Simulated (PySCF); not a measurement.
Constitutional and geometric isomers with formula C5H4. All species are isolated molecules in the gas phase. Strings in code marks are SMILES.

These are PBE0-D3(BJ)/def2-TZVP (PySCF) values and carry that method's errors. All candidates: neutral, multiplicity 1. 

```
Property          Value
-------------  --------
HOMO–LUMO gap   5.60 eV
dipole moment    0.00 D
LUMO           -1.39 eV
```

Q: Name which member has these values.
A) `C#CC1C=C1`
B) `C=C=C=C=C`
C) `C#CC1=CC1`
D) `C#CC#CC`

A: B, `C=C=C=C=C`. The others give `C#CC1C=C1`: 6.93 eV, 1.23 D, -0.28 eV; `C#CC1=CC1`: 5.85 eV, 0.35 D, -1.13 eV; `C#CC#CC`: 6.73 eV, 1.35 D, -0.44 eV
